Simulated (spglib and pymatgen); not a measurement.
```cif
data_Ag3Pt
_chemical_formula_sum 'Ag3 Pt1'
_space_group_name_H-M_alt 'Pm-3m'
_space_group_IT_number 221
_space_group_name_Hall '-P 4 2 3'
_cell_length_a 4.05613
_cell_length_b 4.05613
_cell_length_c 4.05613
_cell_angle_alpha 90.000
_cell_angle_beta 90.000
_cell_angle_gamma 90.000
loop_
_atom_site_label
_atom_site_type_symbol
_atom_site_symmetry_multiplicity
_atom_site_Wyckoff_symbol
_atom_site_fract_x
_atom_site_fract_y
_atom_site_fract_z
_atom_site_occupancy
Ag1 Ag 3 c 0.00000 0.50000 0.50000 1
Pt1 Pt 1 a 0.00000 0.00000 0.00000 1
```

Question: Describe the stacking of atomic layers parallel to (110) and the surface mesh of an ideal cut.

Answer: Surface mesh 4.056 Å × 5.736 Å, angle 90.0°, area 23.27 Å². The stacking repeats (up to a lateral shift) every 2.868 Å. Layers (atoms within 0.1 Å grouped), per mesh:

```csv
layer,height (Å),atoms,gap to next (Å)
1,0.00,Ag2,1.43
2,1.43,Ag Pt,1.43
```

Coordinates from mp-12065 of the Materials Project (computed, not measured). By spglib and pymatgen, symprec 0.01 Å.
